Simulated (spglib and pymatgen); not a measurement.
**VCu3(SeS)2: one structure**

```cif
data_Cu3S2Se2V
_chemical_formula_sum 'V1 Cu3 Se2 S2'
_space_group_name_H-M_alt 'P 1'
_space_group_IT_number 1
_cell_length_a 5.50842
_cell_length_b 5.50842
_cell_length_c 5.51541
_cell_angle_alpha 90.000
_cell_angle_beta 90.000
_cell_angle_gamma 91.147
loop_
_space_group_symop_operation_xyz
  'x, y, z'
loop_
_atom_site_label
_atom_site_type_symbol
_atom_site_fract_x
_atom_site_fract_y
_atom_site_fract_z
_atom_site_occupancy
V1 V 0.00000 0.00000 0.00070 1
Cu1 Cu 0.50000 0.00000 0.01408 1
Cu2 Cu 0.00000 0.50000 0.01408 1
Cu3 Cu 0.00000 0.00000 0.49199 1
Se1 Se 0.75040 0.75040 0.75511 1
Se2 Se 0.24960 0.24960 0.75511 1
S1 S 0.23002 0.76998 0.23446 1
S2 S 0.76998 0.23002 0.23446 1
```

**Question.** Determine the space group and list the independent atoms.

**Answer.** Orthorhombic, point group mm2, Pearson symbol oS16; the primitive cell holds 8 atoms. Sites, in one of the equivalent choices of origin:

Space group Cmm2 (No. 35); a = 7.712 Å, b = 7.868 Å, c = 5.515 Å, α = 90.00°, β = 90.00°, γ = 90.00°

```tsv
atom	site	symmetry	x	y	z
V	2a	mm2	0.0000	0.0000	0.9993
Cu	4c	..2	0.2500	0.2500	0.9859
Cu	2a	mm2	0.0000	0.0000	0.5080
Se	4d	.m.	0.2496	0.0000	0.2449
S	4e	m..	0.0000	0.2300	0.7655
```

The structure is the DFT-relaxed one (GGA, GGA+U or r2SCAN) of Materials Project entry mp-1216363. (spglib and pymatgen; tolerance 0.01 Å.)
